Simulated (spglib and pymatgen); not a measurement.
Space group Fm-3m (No. 225); a = b = c = 8.388 Å, α = β = γ = 90.00°

```tsv
atom	site	symmetry	x	y	z
Rb	8c	-43m	0.2500	0.2500	0.2500
Cu	4a	m-3m	0.0000	0.0000	0.0000
F	24e	4m.m	0.0000	0.0000	0.2179
```

### Question
List the strongest reflections for Co Kα radiation (λ = 1.79026 Å).

### Answer
Simulated powder pattern, Co Kα, λ = 1.79026 Å (kinematic, ideal powder, no thermal factors, no anomalous dispersion; the 30 strongest lines at most, above 1 %, up to 2θ = 90°):

| 2θ (°) | I/Imax (%) | hkl |
|---|---|---|
| 21.30 | 48 | (111) |
| 24.65 | 9.6 | (200) |
| 35.14 | 100 | (220) |
| 41.46 | 11 | (311) |
| 43.39 | 39 | (222) |
| 50.54 | 49 | (400) |
| 55.44 | 1.5 | (331) |
| 57.01 | 6.6 | (420) |
| 63.04 | 34 | (422) |
| 67.35 | 8.6 | (511)+(333) |
| 74.27 | 27 | (440) |
| 78.30 | 6.3 | (531) |
| 79.63 | 4.0 | (442)+(600) |
| 84.90 | 21 | (620) |
| 88.82 | 1.1 | (533) |

The structure is the DFT-relaxed one (GGA, GGA+U or r2SCAN) of Materials Project entry mp-1206438. Worked out with spglib and pymatgen to 0.01 Å.
